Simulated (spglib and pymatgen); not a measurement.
Total pair distribution g(r) of the ideal crystal, all pairs weighted alike, broadened by a Gaussian of σ = 0.08 Å:

(r (Å), g(r)): (2.0, 0.00); (2.1, 0.13); (2.2, 1.25); (2.3, 2.57); (2.4, 1.12); (2.5, 0.12); (2.6, 0.26); (2.7, 1.20); (2.8, 2.46); (2.9, 2.64); (3.0, 1.77); (3.1, 0.74); (3.2, 0.56); (3.3, 0.80); (3.4, 1.42); (3.5, 1.17); (3.6, 0.77); (3.7, 0.88); (3.8, 1.16); (3.9, 0.94); (4.0, 0.43); (4.1, 0.46); (4.2, 0.98); (4.3, 0.98); (4.4, 0.79); (4.5, 1.03); (4.6, 1.38); (4.7, 0.99); (4.8, 0.64); (4.9, 1.23); (5.0, 1.48); (5.1, 1.70); (5.2, 1.61); (5.3, 0.62); (5.4, 0.26); (5.5, 0.24); (5.6, 0.47); (5.7, 0.95); (5.8, 0.98); (5.9, 1.17); (6.0, 1.03)

Pick the candidate that matches the pair distribution.
A) Bi2Rh3S2, C2/m (No. 12), a = 11.3566 Å, b = 8.4352 Å, c = 7.9840 Å, α = γ = 90.00°, β = 132.69°
B) Sn2Rh3S2, R-3m, hexagonal axes (No. 166), a = b = 5.6947 Å, c = 13.3186 Å, α = β = 90.00°, γ = 120.00°
C) TlBiS2, R-3m, hexagonal axes (No. 166), a = b = 4.1230 Å, c = 22.2220 Å, α = β = 90.00°, γ = 120.00°
D) CoRhS4, P2₁/c (No. 14), a = 5.6672 Å, b = 5.6393 Å, c = 5.6435 Å, α = γ = 90.00°, β = 90.05°

A, Bi2Rh3S2, C2/m (No. 12), a = 11.3566 Å, b = 8.4352 Å, c = 7.9840 Å, α = γ = 90.00°, β = 132.69°

Other candidates: TlBiS2, DFT-relaxed, Materials Project mp-554310; Sn2Rh3S2, DFT-relaxed, Materials Project mp-1078054; CoRhS4, DFT-relaxed, Materials Project mp-1226106.

Structure: Materials Project mp-977592, relaxed with DFT. Worked out with spglib and pymatgen to 0.01 Å.
